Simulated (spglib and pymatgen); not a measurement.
**Ce$_{2}$ReC$_{2}$: a form to analyse**

The cell below is in an arbitrary setting: basis, origin, orientation and order of atoms are not standard.

```
CELL_PARAMETERS angstrom
      0.93163     2.68579    -4.47233
      0.81775   -11.28448    -0.32707
     -4.61320    -9.01412    -6.37426
ATOMIC_POSITIONS crystal
  C  0.59425 0.76584 0.89488
  C  0.49831 0.66990 0.39488
  C  0.35383 0.02542 0.53936
  C  0.95100 0.12259 0.24727
  C  0.44977 0.12136 0.03936
  C  0.43678 0.60837 0.74727
  C  0.51130 0.18289 0.68697
  C  0.99708 0.66867 0.18697
  Ce 0.46921 0.64080 0.19653
  Ce 0.92803 0.59962 0.73771
  Ce 0.47887 0.15046 0.23771
  Ce 0.98198 0.65357 0.41370
  Ce 0.02005 0.19164 0.69653
  Ce 0.07294 0.74453 0.91370
  Ce 0.87514 0.04673 0.52054
  Ce 0.96610 0.13769 0.02054
  Re 0.59446 0.76605 0.48541
  Re 0.63104 0.30263 0.44883
  Re 0.31704 0.48863 0.98541
  Re 0.35362 0.02521 0.94883
```

Q: Reduce this cell to its standard setting and name the space group.

A: Orthorhombic, point group mmm, Pearson symbol oP20; the primitive cell holds 20 atoms. Sites, in one of the equivalent choices of origin:

Space group Pnma (No. 62); a = 6.5677 Å, b = 5.2993 Å, c = 10.0016 Å, α = β = γ = 90.00°

| atom | site | symmetry | x | y | z |
|---|---|---|---|---|---|
| Ce | 4c | .m. | 0.4794 | 0.2500 | 0.2754 |
| Ce | 4c | .m. | 0.1966 | 0.7500 | 0.4545 |
| Re | 4c | .m. | 0.2317 | 0.7500 | 0.1387 |
| C | 4c | .m. | 0.1778 | 0.2500 | 0.4520 |
| C | 4c | .m. | 0.0301 | 0.2500 | 0.7571 |

Structure: Materials Project mp-985704, relaxed with DFT. By spglib and pymatgen, symprec 0.01 Å.
